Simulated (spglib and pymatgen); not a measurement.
This cell was written in a non-standard basis with a shifted origin.

```cif
data_In3Na
_chemical_formula_sum 'In3 Na1'
_space_group_name_H-M_alt 'P 1'
_space_group_IT_number 1
_cell_length_a 5.72604
_cell_length_b 8.71495
_cell_length_c 4.64557
_cell_angle_alpha 143.091
_cell_angle_beta 66.068
_cell_angle_gamma 131.074
loop_
_space_group_symop_operation_xyz
  'x, y, z'
loop_
_atom_site_label
_atom_site_type_symbol
_atom_site_fract_x
_atom_site_fract_y
_atom_site_fract_z
_atom_site_occupancy
In1 In 0.32550 0.44630 0.18529 1
In2 In 0.57550 0.19630 0.18529 1
In3 In 0.82550 0.94630 0.18529 1
Na1 Na 0.07550 0.69630 0.18529 1
```

Reduce this cell to its standard setting and name the space group.

Tetragonal, point group 4/mmm, Pearson symbol tI8; the primitive cell holds 4 atoms. Sites, in one of the equivalent choices of origin:

Space group I4/mmm (No. 139); a = b = 4.646 Å, c = 9.380 Å, α = β = γ = 90.00°

| atom | site | symmetry | x | y | z |
|---|---|---|---|---|---|
| Na | 2a | 4/mmm | 0.0000 | 0.0000 | 0.0000 |
| In | 4d | -4m2 | 0.0000 | 0.5000 | 0.2500 |
| In | 2b | 4/mmm | 0.0000 | 0.0000 | 0.5000 |

Structure: Materials Project mp-1186158, relaxed with DFT. Analysis: spglib and pymatgen, 0.01 Å.
